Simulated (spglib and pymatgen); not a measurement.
```cif
data_O3Pm2
_chemical_formula_sum 'Pm2 O3'
_space_group_name_H-M_alt 'P-3m1'
_space_group_IT_number 164
_space_group_name_Hall '-P 3 2"'
_cell_length_a 3.80506
_cell_length_b 3.80506
_cell_length_c 5.97084
_cell_angle_alpha 90.000
_cell_angle_beta 90.000
_cell_angle_gamma 120.000
loop_
_atom_site_label
_atom_site_type_symbol
_atom_site_symmetry_multiplicity
_atom_site_Wyckoff_symbol
_atom_site_fract_x
_atom_site_fract_y
_atom_site_fract_z
_atom_site_occupancy
Pm1 Pm 2 d 0.66667 0.33333 0.25187 1
O1 O 2 d 0.33333 0.66667 0.14544 1
O2 O 1 b 0.00000 0.00000 0.50000 1
```

Compute the powder pattern for Mo Kα radiation (λ = 0.71073 Å).

Simulated powder pattern, Mo Kα, λ = 0.71073 Å (kinematic, ideal powder, no thermal factors, no anomalous dispersion; the 30 strongest lines at most, above 1 %, up to 2θ = 45°):

```
2θ (°)  d (Å)  I/Imax (%)                    hkl
------  -----  ----------  ---------------------
12.38   3.295          28             (1 0 -1 0)
13.67   2.985          27                 (0002)
14.15   2.885         100  (0 1 -1 1)+(1 0 -1 1)
18.49   2.212          27  (0 1 -1 2)+(1 0 -1 2)
21.53   1.903          35             (1 1 -2 0)
24.08   1.704          31  (1 0 -1 3)+(0 1 -1 3)
24.91   1.648         4.3             (2 0 -2 0)
25.59   1.604          31             (1 1 -2 2)
25.86   1.588          20  (2 0 -2 1)+(0 2 -2 1)
27.54   1.493         4.0                 (0004)
28.52   1.443         7.3  (2 0 -2 2)+(0 2 -2 2)
30.30   1.360         3.5  (0 1 -1 4)+(1 0 -1 4)
32.52   1.269          12  (0 2 -2 3)+(2 0 -2 3)
33.16   1.245         3.6             (2 1 -3 0)
33.89   1.219          18  (1 2 -3 1)+(2 1 -3 1)
35.23   1.174          11             (1 1 -2 4)
36.02   1.149         6.8  (1 2 -3 2)+(2 1 -3 2)
36.91   1.123         8.8  (0 1 -1 5)+(1 0 -1 5)
37.48   1.106         1.8  (2 0 -2 4)+(0 2 -2 4)
37.75   1.098         5.9             (3 0 -3 0)
39.34   1.056          13  (2 1 -3 3)+(1 2 -3 3)
40.33   1.031         7.3  (3 0 -3 2)+(0 3 -3 2)
43.13   0.967         5.2  (2 0 -2 5)+(0 2 -2 5)
43.63   0.956         2.3  (1 2 -3 4)+(2 1 -3 4)
43.81   0.953         1.5  (0 1 -1 6)+(1 0 -1 6)
43.87   0.951         3.5             (2 2 -4 0)
```

The structure is the DFT-relaxed one (GGA, GGA+U or r2SCAN) of Materials Project entry mp-547622. Analysis: spglib and pymatgen, 0.01 Å.
